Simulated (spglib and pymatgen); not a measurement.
Space group Fm-3m (No. 225); a = 8.3550 Å, b = 8.3550 Å, c = 8.3550 Å, α = 90.00°, β = 90.00°, γ = 90.00°

```
atom  site  symmetry       x       y       z
----  ----  --------  ------  ------  ------
Sr      8c      -43m  0.2500  0.2500  0.2500
Cd      4b      m-3m  0.5000  0.5000  0.5000
W       4a      m-3m  0.0000  0.0000  0.0000
O      24e      4m.m  0.0000  0.0000  0.2324
```

**Question.** Which reflections appear in the electron diffraction pattern down [112]?

**Answer.** one of each Friedel pair, out to 0.68 1/Å (kinematic intensities, thin crystal, no double diffraction; above 0.5 % of the strongest):

```csv
hkl,g (1/Å),d (Å),I (%)
1 1 -1,0.207,4.824,2.7
2 -2 0,0.339,2.954,100
2 2 -2,0.415,2.412,6.1
4 0 -2,0.535,1.868,4.5
0 4 -2,0.535,1.868,4.5
4 -4 0,0.677,1.477,72
```

Structure: Materials Project mp-18903, relaxed with DFT. Analysis: spglib and pymatgen, 0.01 Å.
